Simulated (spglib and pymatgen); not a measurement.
Film: CuNi3N, Pm-3m (No. 221), a = b = c = 3.7021 Å, α = β = γ = 90.00°.

Substrate: MgO, Fm-3m (No. 225), a = b = c = 4.1940 Å, α = β = γ = 90.00°; face (111).

Problem. How well do low-index faces of CuNi3N match MgO (111)? Give a small common cell within about 3 % in length and 1 % in angle.

Solution. Several could match; the one computed here: lattice matching after Zur and McGill, cells up to 250 Å², about 3 % in length and 1 % in angle, strain as put on the film; geometry alone, chemistry at the interface ignored.

```json
[
 {"film face": "(001)", "film meshes": "5", "substrate meshes": "9", "area (Å²)": "68.5", "side 1 (Å)": "5.14", "side 2 (Å)": "13.59", "angle (°)": "79.1", "strain 1 (%)": "-1.9", "strain 2 (%)": "+1.8"},
 {"film face": "(110)", "film meshes": "4", "substrate meshes": "10", "area (Å²)": "76.2", "side 1 (Å)": "5.14", "side 2 (Å)": "14.83", "angle (°)": "90.0", "strain 1 (%)": "-1.9", "strain 2 (%)": "+0.1"},
 {"film face": "(111)", "film meshes": "1", "substrate meshes": "3", "area (Å²)": "22.8", "side 1 (Å)": "5.14", "side 2 (Å)": "5.14", "angle (°)": "60.0", "strain 1 (%)": "-1.9", "strain 2 (%)": "-1.9"},
 {"film face": "(211)", "film meshes": "5", "substrate meshes": "22", "area (Å²)": "167.6", "side 1 (Å)": "5.14", "side 2 (Å)": "32.62", "angle (°)": "90.0", "strain 1 (%)": "-1.9", "strain 2 (%)": "+1.7"}
]
```

MgO: Structure: Materials Project mp-1265, relaxed with DFT.

The structure is the DFT-relaxed one (GGA, GGA+U or r2SCAN) of Materials Project entry mp-1017556. (spglib and pymatgen; tolerance 0.01 Å.)
